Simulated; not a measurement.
PBE against PBE0 for [C2H7OSi]+, multiplicity 1. Each level is taken at its own relaxed geometries (where no basis is named, def2-TZVP; correlated levels with the program's default frozen cores; DFT functionals carry a dispersion term only where D3 is named).

The structure compared is the lowest at PBE0 among those that both levels reach and that pass the checks made (modes over 15 cm⁻¹, clear bonding, no singlet with degenerate open orbitals and, where defined, T1 under 0.022 for singlets or 0.03 for open shells and <S²> within 0.1 of the pure value). Its geometry at PBE0:

```xyz
11

C      1.6527    -0.4692     0.1811
Si     0.0609     0.3294    -0.1576
C     -1.5701    -0.3922     0.2022
O      0.1863     1.7704    -0.8025
H      1.6535    -0.8983     1.1881
H      1.7945    -1.2995    -0.5217
H      2.4778     0.2358     0.0706
H     -2.3487    -0.0030    -0.4571
H     -1.8428    -0.1436     1.2363
H     -1.5297    -1.4823     0.1272
H     -0.5341     2.3526    -1.0666
```
Charge +1, spin multiplicity 1.

| quantity | PBE | PBE0 | MP2 | PBE − PBE0 |
|---|---|---|---|---|
| lost C–Si, Si–C, O–H; formed C–O, Si–H, C–O (bonds: 6 C–H, 2 C–O, 1 H–Si, 1 O–Si) (Cs) above C[Si](C)=[OH+] (C1) (kcal/mol) | 77.5 | 79.2 | - | -1.7 |
| C=[Si](C)[OH2+] (C1) above C[Si](C)=[OH+] (C1) (kcal/mol) | 56.0 | 58.3 | - | -2.3 |
| mean C–H bond (Å) | 1.101 | 1.094 | 1.093 | +0.007 |
| mean C–Si bond (Å) | 1.828 | 1.816 | 1.818 | +0.012 |
| mean O–H bond (Å) | 0.975 | 0.963 | 0.968 | +0.012 |
| mean O–Si bond (Å) | 1.603 | 1.584 | 1.589 | +0.020 |
| highest mode (cm⁻¹) | 3707 | 3865 | 3806 | -157 |
| harmonic zero-point energy (kcal/mol) | 53.32 | 54.88 | 55.24 | -1.55 |

A dash: that level gave no like point that passes the checks.

Energy differences are electronic, without zero-point terms. The ab initio and DFT runs are restricted. MP2 started from a stationary point reached with PBE0/def2-TZVP. Only some starts were tried; other isomers or loose complexes may lie lower. Modes are matched by rank, not by symmetry. 

PBE0 is itself an approximate functional, so these are differences between two approximations. Differences are taken before rounding.
Bonds are judged by distance (1.2 times the sum of covalent radii, 1.32 for bridging hydrogen, 1.5 where pieces are held stiffly; atoms across a flat four-ring of two O, N, S or halogen bridges, and doubly bridged s-block atoms, are not joined).
